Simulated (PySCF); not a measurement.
Gas-phase reaction: CdF₂ + CF₂ = Cd + CF₄

Energies from PySCF, thermal terms from the rigid-rotor harmonic-oscillator model, ideal gas at 1 bar. † marks an energy on the PBE0/def2-TZVP geometry and frequencies. All species are closed-shell singlets. B3LYP is the form with VWN-RPA correlation. Cd: scalar-relativistic def2 core potential, no spin-orbit coupling. The harmonic model lacks anharmonicity and excited electronic states, which grow with temperature; levels with a mode under 35 cm⁻¹ are left out.

ΔH° and ΔS° at 298 K: B3LYP/def2-TZVP† -252 kJ, -75 J/K; HF/def2-TZVP† -251 kJ, -75 J/K; M06-2X/def2-TZVP† -269 kJ, -75 J/K; PBE0/def2-QZVP† -250 kJ, -75 J/K; PBE0/def2-SVP† -320 kJ, -75 J/K.

With the heat capacities included, give log10 K (1 bar) at 600, 1000, 1200, 1400, 1600 K from B3LYP/def2-TZVP†, HF/def2-TZVP†, M06-2X/def2-TZVP†, PBE0/def2-QZVP†, PBE0/def2-SVP†.


| T (K) | B3LYP/def2-TZVP† | HF/def2-TZVP† | M06-2X/def2-TZVP† | PBE0/def2-QZVP† | PBE0/def2-SVP† |
|---|---|---|---|---|---|
| 600 | 18.0 | 17.8 | 19.5 | 17.8 | 23.9 |
| 1000 | 9.1 | 9.1 | 10.0 | 9.0 | 12.7 |
| 1200 | 7.0 | 6.9 | 7.7 | 6.8 | 9.9 |
| 1400 | 5.4 | 5.3 | 6.0 | 5.3 | 7.9 |
| 1600 | 4.2 | 4.2 | 4.8 | 4.1 | 6.4 |
